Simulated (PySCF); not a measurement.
Gas-phase reaction: 2 C₂H₆ = C₄H₈ (isobutene) + 4 H

Computed with PySCF and rigid-rotor harmonic-oscillator thermochemistry at 1 bar. The comparison is the NASA 1993 polynomial table, which mixes measured and estimated data. † marks an energy on the PBE0/def2-TZVP geometry and frequencies; other levels use their own. MP2 freezes the core. 6-31G* has spherical d functions here. Open shells (unrestricted): H (multiplicity 2); the rest are closed-shell singlets. B3LYP is the form with VWN-RPA correlation. MP2 isn't extrapolated to the basis-set limit; its ΔH°(298 K) is 944.4 kJ in def2-SVP and 974.7 kJ in def2-TZVPP. The harmonic model lacks anharmonicity and excited electronic states, which grow with temperature; levels with a mode under 35 cm⁻¹ are left out. Internal rotation in C₂H₆, C₄H₈ (isobutene) is treated as a harmonic vibration of one conformer, which makes the entropy rough.

log10 K (1 bar standard state):

```tsv
T (K)	table	B3LYP/6-31G*	M06-2X/def2-TZVP†	MP2/def2-SVP†	MP2/def2-TZVPP†
800	-50.3	-51.7	-49.5	-45.2	-47.2
1000	-36.5	-37.6	-35.9	-32.4	-34.0
1200	-27.3	-28.2	-26.7	-23.8	-25.2
1600	-15.7	-16.3	-15.2	-13.0	-14.0
2000	-8.7	-9.1	-8.3	-6.5	-7.3
```
Ten kJ in ΔG° is worth 0.65 decades in K at 800 K and 0.26 at 2000 K.
